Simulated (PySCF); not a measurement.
Gas-phase reaction: AlCl2OH + Al2H6 ⇌ 2 AlCl + AlOH + 6 H

Method: PySCF energies plus ideal-gas RRHO corrections (1 bar). S°(298 K) at PBE0/def2-TZVP differs from the NASA 1993 table for AlOH (+24 J/mol/K); whether the harmonic model or the table's entry is off was not settled. † marks an energy on the PBE0/def2-TZVP geometry and frequencies; other levels use their own. Open shells (unrestricted): H (multiplicity 2); the rest are closed-shell singlets. AlCl2OH, Al2H6: computed as isolated molecules; such fragments, hydroxides, amides, oligomers or adducts are transient or little studied in the gas. The harmonic model lacks anharmonicity and excited electronic states, which grow with temperature; levels with a mode under 35 cm⁻¹ are left out. Soft modes under 120 cm⁻¹ make the harmonic entropy rough for AlOH.

ΔH° and ΔS° at 298 K: PBE/def2-SVP 1559 kJ, 770 J/K; PBE0/def2-QZVP† 1590 kJ, 786 J/K; PBE0/def2-TZVP 1586 kJ, 786 J/K.

Problem. With the heat capacities included, give log10 K (1 bar) at 500, 600, 800, 1600, 1800 K from PBE/def2-SVP, PBE0/def2-QZVP†, PBE0/def2-TZVP.

Solution. 
```tsv
T (K)	PBE/def2-SVP	PBE0/def2-QZVP†	PBE0/def2-TZVP
500	-122.3	-124.6	-124.2
600	-94.9	-96.7	-96.3
800	-60.6	-61.7	-61.4
1600	-9.1	-9.1	-8.9
1800	-3.4	-3.3	-3.1
```
